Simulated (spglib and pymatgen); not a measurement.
Sr2TaNO3: one structure

```xyz
7
Lattice="-2.0175 2.0447 6.3769 2.0175 -2.0447 6.3769 2.0175 2.0447 -6.3769" Properties=species:S:1:pos:R:3 pbc="T T T"
Sr     0.0000     0.0000     8.2233
Sr     0.0000     0.0000     4.5306
Ta     0.0000     0.0000     0.0000
N      0.0000     2.0447     0.0000
O      0.0000     0.0000    10.7028
O      0.0000     0.0000     2.0511
O      2.0175     0.0000     0.0000
```

Question: Reduce this cell to its standard setting and name the space group.

Answer: Orthorhombic, point group mmm, Pearson symbol oI14; the primitive cell holds 7 atoms. Sites, in one of the equivalent choices of origin:

Space group Immm (No. 71); a = 4.035 Å, b = 4.089 Å, c = 12.754 Å, α = β = γ = 90.00°

```
atom  site  symmetry       x       y       z
----  ----  --------  ------  ------  ------
Sr      4i       mm2  0.0000  0.0000  0.3552
Ta      2a       mmm  0.0000  0.0000  0.0000
N       2d       mmm  0.0000  0.5000  0.0000
O       4i       mm2  0.0000  0.0000  0.1608
O       2b       mmm  0.5000  0.0000  0.0000
```

Structure: Materials Project mp-1218704, relaxed with DFT. (spglib and pymatgen; tolerance 0.01 Å.)
